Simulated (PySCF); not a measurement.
Gas-phase reaction: MgF₂ = MgF + F

Energies from PySCF, thermal terms from the rigid-rotor harmonic-oscillator model, ideal gas at 1 bar. The comparison is the NASA 1993 polynomial table, which mixes measured and estimated data. † marks an energy on the PBE0/def2-TZVP geometry and frequencies. CCSD(T) freezes the core. Open shells (unrestricted): MgF (multiplicity 2), F (multiplicity 2); the rest are closed-shell singlets. Spin-orbit splitting is ignored; it lowers the true energy and changes the entropy of F. B3LYP is the form with VWN-RPA correlation. For Mg the outer core is correlated in a valence basis, which is rough. CCSD(T) isn't extrapolated to the basis-set limit. The table's entry may be an old estimate for MgF₂, MgF (not checked at source).

```tsv
level	ΔH°(298 K), kJ
table	569.4
B3LYP/def2-TZVP†	?
BLYP/def2-TZVP†	?
CCSD(T)/def2-SVP†	551.6
CCSD(T)/def2-TZVPP†	?
PBE0/def2-QZVP†	?
r2SCAN/def2-TZVP†	564.9
ωB97M-V/def2-TZVP†	580.3
```

Question: Fill in the missing entries.

Answer: 
- B3LYP/def2-TZVP†, ΔH°(298 K), kJ: 563.5
- BLYP/def2-TZVP†, ΔH°(298 K), kJ: 574.0
- CCSD(T)/def2-TZVPP†, ΔH°(298 K), kJ: 562.3
- PBE0/def2-QZVP†, ΔH°(298 K), kJ: 557.7
